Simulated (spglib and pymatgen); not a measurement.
## Zr₂GaCo₃: a form to analyse

This cell was written in a non-standard basis with a shifted origin.

```yaml
crystal:
  lattice:
    - [2.52266, 4.36937, -7.66597]
    - [-2.52266, 4.36937, 0.00000]
    - [2.52266, -4.36937, 7.66597]
  atoms:
    - { symbol: Co, position: [0.93833, 0.73151, 0.71242] }
    - { symbol: Co, position: [0.76696, 0.88877, 0.04105] }
    - { symbol: Co, position: [0.42422, 0.21740, 0.19831] }
    - { symbol: Co, position: [0.76696, 0.40288, 0.04105] }
    - { symbol: Co, position: [0.42422, 0.73151, 0.19831] }
    - { symbol: Co, position: [0.25285, 0.88877, 0.52694] }
    - { symbol: Ga, position: [0.59559, 0.31014, 0.11968] }
    - { symbol: Ga, position: [0.59559, 0.81014, 0.61968] }
    - { symbol: Zr, position: [0.26226, 0.20434, 0.34720] }
    - { symbol: Zr, position: [0.92893, 0.03767, 0.51387] }
    - { symbol: Zr, position: [0.92893, 0.41595, 0.89215] }
    - { symbol: Zr, position: [0.26226, 0.58262, 0.72548] }
```

Problem. Find the space group, the conventional cell and the occupied Wyckoff positions.

Solution. Hexagonal, point group 6/mmm, Pearson symbol hP12; the primitive cell holds 12 atoms. Sites, in one of the equivalent choices of origin:

Space group P6₃/mmc (No. 194); a = 5.045 Å, b = 5.045 Å, c = 7.666 Å, α = 90.00°, β = 90.00°, γ = 120.00°

```json
[
 {"atom": "Zr", "site": "4f", "symmetry": "3m.", "x": "0.3333", "y": "0.6667", "z": "0.0609"},
 {"atom": "Ga", "site": "2a", "symmetry": "-3m.", "x": "0.0000", "y": "0.0000", "z": "0.0000"},
 {"atom": "Co", "site": "6h", "symmetry": "mm2", "x": "0.3427", "y": "0.1714", "z": "0.2500"}
]
```

Structure: Materials Project mp-1215817, relaxed with DFT. Analysis: spglib and pymatgen, 0.01 Å.
